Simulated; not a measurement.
# A ladder of settings on I-43d (COD entry) Si3N4, size series (28 atoms), part 3 of 3

Aim: see how far forces, energy, pressure and gap of I-43d (COD entry) Si3N4, size series (28 atoms) move when the settings change, and what each change costs. A setting counts as converged where the r.m.s. difference of forces stays under 1 % of the r.m.s. force.

Kohn-Sham DFT, PBE, PAW (set soft_2), plane waves.

So far. Step 10 (Support functions high): Forces differ from the reference by 0.28 meV/Å r.m.s., 0.029 % of their size, well within a tolerance of 1 %; the energy by -3.0 meV/atom. It took 2.5 min and 15 cycles; the reference's time can't be set against it, since the two runs asked for unlike analyses. Step 11 (A changed input): The fault in the input: an unknown functional (hamiltonian.xc = "gga"). The fix is to type the functional by a name that the program lists.

## Step 13: The reference in detail

The comparisons rest on this run, so its electronic structure is set out here.

Length of the force by element:

```tsv
element	coordination	atoms	mean length of the force (eV/Å)	spread	least	most
N	all	16	1.28	0.702	0.485	2.91
Si	all	12	1.78	0.658	0.733	3.18
```

Intrinsic-atomic-orbital charges by element:

```tsv
element	coordination	atoms	mean charge (e)	spread	least	most
N	all	16	-1.04	0.0064	-1.06	-1.04
Si	all	12	1.39	0.01	1.38	1.41
```

States in the cell by windows of 1 eV, zero at the Fermi level; the larger projections on atomic orbitals stand beside the total:

```tsv
from (eV)	to (eV)	total	N p	Si p	N s	Si s
-18	-17	10.8	0.3	2.4	6.3	1.7
-17	-16	12.8	0.1	3.6	8.7	0.3
-16	-15	0.1	0.0	0.0	0.1	0.0
-15	-12	0.0	0.0	0.0	0.0	0.0
-12	-11	2.2	1.3	0.2	0.0	0.7
-11	-10	9.9	5.8	1.2	0.5	2.4
-10	-9	6.7	4.0	1.1	0.5	1.0
-9	-8	8.9	5.7	2.2	0.3	0.5
-8	-7	10.7	7.3	2.6	0.4	0.3
-7	-6	16.7	12.4	3.3	0.4	0.3
-6	-5	9.9	8.2	1.4	0.1	0.1
-5	-4	10.9	9.4	0.8	0.3	0.1
-4	-3	9.7	8.7	0.4	0.2	0.1
-3	-2	8.6	7.9	0.4	0.1	0.0
-2	-1	1.8	1.7	0.1	0.0	0.0
-1	1	0.0	0.0	0.0	0.0	0.0
1	2	0.7	0.0	0.4	0.1	0.1
2	3	6.0	0.5	2.9	0.9	0.6
3	4	10.0	1.1	4.6	1.7	1.1
4	5	10.5	1.2	4.4	1.6	1.7
```

Between -21 and -18 eV lie 8 more states.

The levels nearest the highest filled one (over half full), pooled over k-points and spins:

```tsv
level less the highest filled one (eV)	occupation
-0.0543	2
-0.047	2
-0.0464	2
-0.0255	2
-0.0129	2
0	2
3.75	0
3.81	0
3.84	0
3.98	0
4.00	0
4.01	0
```

Valence density in the ac plane at fractional y = 0.254, with atoms of Si and N within 0.2 Å of it. It is the smooth field of the valence electrons, not physical close to the nuclei.

Ten even steps from '_' (0.0 e/Å³) to '@' (3.5 e/Å³), each cell a mean:
```
____________________________________
____________________________________
____........______________..::::..__
__..::==++--..__________..==**==::..
__..--%%@@**..__________--%%@@**::..
__..--##@@**..__________::##%%++..__
____..--++--..__________..--==::____
______..::..______________......____
____________________________________
________....____________......______
______..::--..________..::--::______
______::++##==..______::**##==..____
______--%%@@**::____..==%%@@**..____
______::**%%++::..__..--####==..____
______..::--::..____..::----..______
____________..________....__________
____________________________________
____________________________________
```
Columns run along a (6.5 Å), rows up along c (6.5 Å). Atoms in or near the plane, at fractional coordinates: Si at (0.50, 0.13), Si at (0.00, 0.88), N at (0.28, 0.29), N at (0.72, 0.29), N at (0.22, 0.71).

Electrostatic potential energy in the ac plane at fractional y = 0.254, with atoms of Si and N within 0.2 Å of it. With pseudopotentials it is smooth inside the atoms' cores, unlike the true potential.

Ten even steps from '_' (-50 eV) to '@' (13 eV), each cell a mean:
```
::==##@@@@@@@@@@@@%%@@@@@@@@@@%%**--
__..**@@@@@@@@@@@@@@@@@@@@@@@@%%==__
__::**%%@@@@@@@@@@@@@@@@@@@@%%%%==__
::++##++==##@@@@@@@@@@@@@@++==****--
##%%**..__--@@@@@@@@@@@@##::__==%%##
@@@@##::__==@@@@@@@@@@@@%%--..++%%@@
@@@@@@##++##@@@@@@@@@@@@%%##**%%@@@@
@@@@@@%%####%%@@@@@@@@@@%%####%%@@@@
@@@@%%##**##%%@@@@@@@@@@##****##@@@@
@@@@%%%%####%%@@@@@@@@@@%%****%%@@@@
@@@@@@%%####%%@@@@@@@@@@%%##%%%%@@@@
@@@@@@%%==::**@@@@@@@@%%==--**@@@@@@
@@@@@@##..__--%%%%%%%%**..__==%%@@@@
@@@@@@%%==::++##++==**##--::**@@@@@@
@@@@@@@@%%##%%++..__::**####@@@@@@@@
@@@@@@@@@@@@%%==____..++%%@@@@@@@@@@
@@@@@@@@@@@@%%++..__::**@@@@@@@@@@@@
##%%@@@@@@@@@@%%**++**%%@@@@@@@@%%##
```
Columns run along a (6.5 Å; values clipped at the 3rd and 97th percentile), rows up along c (6.5 Å). Atoms in or near the plane, at fractional coordinates: Si at (0.50, 0.13), Si at (0.00, 0.88), N at (0.28, 0.29), N at (0.72, 0.29), N at (0.22, 0.71).

Mean intrinsic-atomic-orbital charges: N -1.04, Si +1.39 e. The largest share in the top eV of filled states is N p (95 % of the projected weight), and in the lowest eV of empty states Si p (59 % of the projected weight).

## Step 14: Distances and neighbours

Bonds and neighbours are counted at the geometry of the runs.

Density 3.43 g/cm³, 9.694 Å³ an atom.

g(r), total and by pair (bins of 0.2 Å):

```tsv
r (Å)	total	N-N	N-Si	Si-Si
1.60	0.39	0.00	0.80	0.00
1.80	3.90	0.00	7.96	0.00
2.00	0.00	0.00	0.00	0.00
2.20	0.00	0.00	0.00	0.00
2.40	0.00	0.00	0.00	0.00
2.60	0.00	0.00	0.00	0.00
2.80	2.56	7.86	0.00	0.00
3.00	1.80	1.28	0.00	7.54
3.20	1.34	0.00	2.63	0.31
3.40	1.12	0.00	2.28	0.00
3.60	0.94	1.15	0.17	2.64
3.80	1.01	0.36	1.77	0.11
4.00	0.02	0.00	0.03	0.00
4.20	1.54	0.51	2.82	0.00
4.40	1.72	1.66	1.09	3.51
4.60	0.24	0.00	0.44	0.15
4.80	0.69	2.10	0.00	0.00
5.00	0.44	1.28	0.04	0.00
5.20	0.55	0.06	1.09	0.00
5.40	1.62	2.74	0.97	1.36
5.60	1.96	1.72	1.60	3.32
5.80	0.98	1.01	0.96	0.97
6.00	1.14	0.17	2.17	0.09
6.20	0.68	0.00	1.34	0.11
6.40	1.31	0.96	0.26	4.72
6.60	0.45	0.72	0.43	0.00
6.80	0.62	0.64	0.84	0.00
7.00	1.65	2.07	1.90	0.24
```

Bonds by pair of elements; cutoffs follow the first minimum of g(r), held within bounds set by covalent radii, and pairs that aren't listed don't count as bonded:

```tsv
pair A-B	cutoff (Å)	bonds	mean length (Å)	spread (Å)	shortest (Å)	B about A	A about B
N-Si	2.22	48	1.75	0.036	1.67	3	4
```

How many atoms have how many bonded neighbours:

```tsv
element	mean	3	4
N	3	16	0
Si	4	0	12
```

Bond angles, per cent of each kind in bins of 5°:

```tsv
angle (°)	N-Si-N	Si-N-Si
105–110	63.9	0.0
110–115	34.7	0.0
115–120	1.4	52.1
120–125	0.0	47.9
```

Bond angles (no mean is given where the spread exceeds 20°):

```tsv
angle	count	mean (°)	spread (°)
N-Si-N	72	109	1.9
Si-N-Si	48	120	2.1
```

Rings of the network by King's shortest-path rule, up to 12 atoms, one path for each pair of neighbours; H, halogens, alkali and alkaline-earth atoms are left out, and the last column divides by all other atoms, bonded or not:

```tsv
ring size (atoms)	rings	per network atom
8	54	1.93
```

First main peaks of g(r), for some of the pairs, lie near 2.85 Å (N-N), 1.75 Å (N-Si) and 3.03 Å (Si-Si). By these cutoffs all N atoms have 3 and all Si atoms have 4 bonded neighbours. The N-Si-N angle averages 109° with a spread of 1.9°. All rings counted have 8 atoms.

A closer look about Si11, which bears the longest force: 17 atoms, nearest first, numbered in the order of the input, with positions taken from that point.

```tsv
atom	x	y	z	distance (Å)	bonds	intrinsic-atomic-orbital charge (e)	Fx	Fy	Fz (eV/Å)
Si11	0.00	0.00	0.00	0.00	4	1.41	-0.37	-0.90	3.03
N19	0.19	1.37	-0.93	1.67	3	-1.06	0.41	1.46	-0.95
N28	-0.14	-1.41	-0.95	1.71	3	-1.05	-0.77	-0.90	-0.36
N14	1.40	-0.23	1.08	1.78	3	-1.04	-0.32	0.52	-0.10
N21	-1.43	0.20	1.10	1.81	3	-1.04	1.43	-1.59	-0.29
Si4	-0.80	1.56	-2.34	2.92	4	1.39	-0.86	0.78	-0.76
Si6	1.61	2.41	-0.74	2.99	4	1.40	1.05	-0.80	-0.25
Si3	-2.40	1.55	0.88	2.99	4	1.39	-1.39	1.00	-0.75
Si5	-1.53	-2.46	-0.75	3.00	4	1.39	-1.54	0.57	1.02
Si2	0.81	-1.65	-2.39	3.01	4	1.38	0.55	0.16	-0.45
Si1	2.42	-1.59	0.89	3.03	4	1.40	-0.07	-1.43	-1.34
Si8	1.61	0.77	2.52	3.09	4	1.40	0.74	1.44	-2.11
Si7	-1.65	-0.85	2.53	3.14	4	1.39	0.89	0.84	-1.40
N15	-1.85	0.18	-2.56	3.16	3	-1.04	0.24	-0.35	0.36
N24	1.84	-0.18	-2.60	3.19	3	-1.06	-1.04	-2.37	1.33
N25	0.21	1.77	2.70	3.24	3	-1.04	-0.29	0.43	0.26
N18	-0.21	-1.85	2.65	3.24	3	-1.04	0.11	0.19	0.86
```

The column of bonds counts only the pairs N-Si within 2.22 Å; other neighbours, such as metal atoms beside each other in a compound, aren't counted, and periodic images can show an atom twice.

## Step 15: What came out

- free energy per atom: -492.8549 eV/atom
- density: 3.433 g/cm³
- pressure: 2.743 GPa
- r.m.s. force component: 0.96 eV/Å
- gap (highest filled to lowest empty level): 3.745 eV
- wall time of the 9 DFT runs: 4.3 min

What this shows: Tightening the reference moves its forces by 0.024 % with a cutoff of 500 eV and 0.26 % with the k-mesh 3×3×3, within the tolerance. Of the other numerical variants, support functions high (0.029 %) and support functions medium (0.053 %) stay within 1 % of the reference; Γ point alone (22 %) lies over 1 %. Among the changes of functional, dispersion, potentials or spin set against this reference, functional r2SCAN (500 eV) moves the forces most, by 42 meV/Å r.m.s. (4.3 %). At 28 atoms the fastest of the runs at a preset level, support functions medium, takes roughly 11 times the time of plane waves (whose run also made extra analyses, so the like-for-like ratio is larger), in 9 SCF cycles against 7. Differences between support functions and plane waves include what basis error the plane-wave run still has.

Between filled and empty levels lie 3.75 eV (on the run's k-points); a semilocal functional tends to put such gaps too low. Counting bonds as in the table, all N atoms have 3 and all Si atoms have 4 bonded neighbours.

**Limits.** The geometry starts from published positions, was displaced at random and isn't relaxed at this level: its force components are 0.96 eV/Å r.m.s. The stress is far from hydrostatic: its diagonal is 0.4, 3.4, 4.4 GPa, compression counted positive. The pressure of 2.7 GPa belongs to a cell and atoms that aren't relaxed at this level.

Wall times in the study that this comes from, which may hold more runs than are used here (Si3N4, 28 atoms), all on 4 threads of Arm Neoverse V2, shared host:

| run | level | k-mesh | cutoff | wall time |
| --- | --- | --- | --- | --- |
| SCF and DOS | PBE | 2×2×2 | 420 eV | 4.7 s |
| SCF and DOS | PBE | 3×3×3 | 420 eV | 14 s |
| SCF and DOS (altered settings) | PBE | 1×1×1 | 420 eV | 1.4 s |
| SCF and DOS | LDA | 2×2×2 | 420 eV | 4.3 s |
| SCF | PBE, medium-accuracy support functions | 2×2×2 | 420 eV | 50 s |
| SCF and DOS | r2SCAN | 2×2×2 | 500 eV | 10 s |
| SCF and DOS | PBE | 2×2×2 | 1240 eV | 19 s |
| SCF and DOS | PBE | 2×2×2 | 500 eV | 5.2 s |
| SCF | PBE, high-accuracy support functions | 2×2×2 | 420 eV | 2.5 min |

[Logs are printed without paths, hosts, clocks, repeated set-up lines and the standing remarks that a program may print on its own settings, such as how far it seeks lower states.]

[Hosts, paths, dates, database ids (printed as entryN), source tags and the programs' standing remarks are cut or masked in the printed files.]
